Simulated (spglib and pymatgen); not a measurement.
# Pr3(NiGe)4: one structure

Space group Immm (No. 71); a = 4.1561 Å, b = 4.1769 Å, c = 23.8043 Å, α = 90.00°, β = 90.00°, γ = 90.00°

```json
[
 {"atom": "Pr", "site": "4j", "symmetry": "mm2", "x": "0.5000", "y": "0.0000", "z": "0.1504"},
 {"atom": "Pr", "site": "2a", "symmetry": "mmm", "x": "0.0000", "y": "0.0000", "z": "0.0000"},
 {"atom": "Ni", "site": "4i", "symmetry": "mm2", "x": "0.0000", "y": "0.0000", "z": "0.2485"},
 {"atom": "Ni", "site": "4j", "symmetry": "mm2", "x": "0.0000", "y": "0.5000", "z": "0.0991"},
 {"atom": "Ge", "site": "4j", "symmetry": "mm2", "x": "0.0000", "y": "0.5000", "z": "0.1993"},
 {"atom": "Ge", "site": "4i", "symmetry": "mm2", "x": "0.0000", "y": "0.0000", "z": "0.4462"}
]
```

Which lines does a powder of this crystal give with Co Kα radiation (λ = 1.79026 Å)?

Simulated powder pattern, Co Kα, λ = 1.79026 Å (kinematic, ideal powder, no thermal factors, no anomalous dispersion; the 30 strongest lines at most, above 1 %, up to 2θ = 90°):

| 2θ (°) | I/Imax (%) | hkl |
|---|---|---|
| 8.63 | 4.4 | (002) |
| 26.08 | 2.6 | (006) |
| 28.14 | 9.1 | (103) |
| 33.13 | 5.1 | (015) |
| 33.23 | 7.4 | (105) |
| 35.38 | 3.8 | (110) |
| 36.48 | 31 | (112) |
| 39.64 | 100 | (114) |
| 39.68 | 64 | (017) |
| 39.77 | 5.2 | (107) |
| 44.47 | 11 | (116) |
| 47.30 | 33 | (109) |
| 50.63 | 2.9 | (118) |
| 50.76 | 34 | (020) |
| 51.03 | 34 | (200) |
| 55.60 | 18 | (1 0 11) |
| 59.05 | 2.5 | (123) |
| 62.02 | 2.6 | (125) |
| 64.52 | 14 | (0 1 13) |
| 66.52 | 29 | (217) |
| 71.90 | 19 | (129) |
| 74.84 | 22 | (220) |
| 78.60 | 13 | (1 2 11) |
| 84.76 | 14 | (1 1 16) |
| 86.03 | 3.1 | (132) |
| 86.45 | 4.7 | (312)+(1 2 13) |
| 86.61 | 13 | (2 1 13) |
| 87.98 | 11 | (134) |
| 88.01 | 7.1 | (037) |
| 88.40 | 11 | (314) |

Structure: Materials Project mp-1103090, relaxed with DFT. (spglib and pymatgen; tolerance 0.01 Å.)
